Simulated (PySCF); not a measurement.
Gas-phase reaction: 3 SnHCl + HCl ⇌ 2 SnH2 + SnCl4

Computed with PySCF and rigid-rotor harmonic-oscillator thermochemistry at 1 bar. † marks an energy on the PBE0/def2-TZVP geometry and frequencies. MP2 and CCSD(T) freeze the core. All species are closed-shell singlets. Sn: scalar-relativistic def2 core potential, no spin-orbit coupling. SnHCl, SnH2: computed as isolated molecules; such fragments, hydroxides, amides, oligomers or adducts are transient or little studied in the gas. MP2 isn't extrapolated to the basis-set limit; its ΔH°(298 K) is -25.5 kJ in def2-SVP and 7.9 kJ in def2-TZVPP. CCSD(T) isn't extrapolated to the basis-set limit; its ΔH°(298 K) is -10.4 kJ in def2-SVP and 4.3 kJ in def2-TZVPP. The harmonic model lacks anharmonicity and excited electronic states, which grow with temperature; levels with a mode under 35 cm⁻¹ are left out. Soft modes under 120 cm⁻¹ make the harmonic entropy rough for SnCl4.

ΔH° and ΔS° at 298 K: BLYP/def2-TZVP† 73 kJ, -182 J/K; CCSD(T)/def2-TZVPP† 4 kJ, -182 J/K; MP2/def2-TZVPP† 8 kJ, -182 J/K; PBE/def2-TZVP† 39 kJ, -182 J/K; LDA/def2-TZVP† 7 kJ, -182 J/K.

Q: With the heat capacities included, give log10 K (1 bar) at 600, 1200, 1800, 2000, 2500 K from BLYP/def2-TZVP†, CCSD(T)/def2-TZVPP†, MP2/def2-TZVPP†, PBE/def2-TZVP†, LDA/def2-TZVP†.

A: 
```csv
T (K),BLYP/def2-TZVP†,CCSD(T)/def2-TZVPP†,MP2/def2-TZVPP†,PBE/def2-TZVP†,LDA/def2-TZVP†
600,-15.7,-9.8,-10.1,-12.8,-10.0
1200,-12.3,-9.3,-9.4,-10.8,-9.4
1800,-11.0,-9.0,-9.1,-10.0,-9.1
2000,-10.7,-8.9,-9.0,-9.8,-9.0
2500,-10.2,-8.8,-8.8,-9.5,-8.8
```
